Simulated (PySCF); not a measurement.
Gas-phase reaction: 2 InCl2 + Cl2 + 4 CH3Cl = 2 InH2Cl + 4 CH2Cl2

Computed with PySCF and rigid-rotor harmonic-oscillator thermochemistry at 1 bar. † marks an energy on the PBE0/def2-TZVP geometry and frequencies; other levels use their own. MP2 and CCSD(T) freeze the core. Open shells (unrestricted): InCl2 (multiplicity 2); the rest are closed-shell singlets. B3LYP is the form with VWN-RPA correlation. In: scalar-relativistic def2 core potential, no spin-orbit coupling. InCl2, InH2Cl: computed as isolated molecules; such fragments, hydroxides, amides, oligomers or adducts are transient or little studied in the gas. MP2 isn't extrapolated to the basis-set limit; its ΔH°(298 K) is 202.8 kJ in def2-SVP and 184.5 kJ in def2-TZVPP. CCSD(T) isn't extrapolated to the basis-set limit; its ΔH°(298 K) is 209.3 kJ in def2-SVP and 192.0 kJ in def2-TZVPP. The harmonic model lacks anharmonicity and excited electronic states, which grow with temperature; levels with a mode under 35 cm⁻¹ are left out. Soft modes under 120 cm⁻¹ make the harmonic entropy rough for InCl2.

| level | ΔE electronic, kJ | ΔH°(298 K), kJ | ΔS°(298 K), J/K | ΔG°(800 K), kJ |
|---|---|---|---|---|
| B3LYP/def2-TZVP† | 288 | 250 | -155 | 368 |
| BLYP/def2-TZVP† | 301 | 262 | -155 | 381 |
| CCSD(T)/def2-TZVPP† | 231 | 192 | -155 | 310 |
| MP2/def2-SVP† | 241 | 203 | -155 | 321 |
| PBE/def2-SVP | 249 | 210 | -157 | 329 |
| PBE/def2-TZVP† | 252 | 213 | -155 | 332 |
| PBE0/def2-SVP† | 249 | 210 | -155 | 328 |
| r2SCAN/def2-TZVP† | 255 | 216 | -155 | 335 |
| LDA/def2-TZVP† | 167 | 128 | -155 | 247 |
| ωB97X-V/def2-TZVP† | 213 | 174 | -155 | 292 |
ΔH° is lowest at LDA/def2-TZVP† and highest at BLYP/def2-TZVP†. No reference value is set beside these.
